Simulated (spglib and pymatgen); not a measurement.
**BaH2I2O7: a form to analyse**

BaH₂I₂O₇: monoclinic, a = 13.5022 Å, b = 8.2211 Å, c = 9.1511 Å, α = 90.00°, β = 131.61°, γ = 90.00°.

Task: Compute d for (031) and (001) and their interplanar angle.

Result: d(031) = 2.544 Å, d(001) = 6.843 Å, angle between normals 68.2°; both lie in the zone [100].

Task: Compute d for (3 -1 1) and (231) and their interplanar angle.

Result: d(3 -1 1) = 2.343 Å, d(231) = 2.075 Å, angle between normals 65.9°; both lie in the zone [-4 -1 11].

Task: Compute d for (2 3 -2) and (2 1 -1) and their interplanar angle.

Result: d(2 3 -2) = 2.351 Å, d(2 1 -1) = 5.202 Å, angle between normals 32.9°; both lie in the zone [-1 -2 -4].

Structure: Materials Project mp-24510, relaxed with DFT. Worked out with spglib and pymatgen to 0.01 Å.
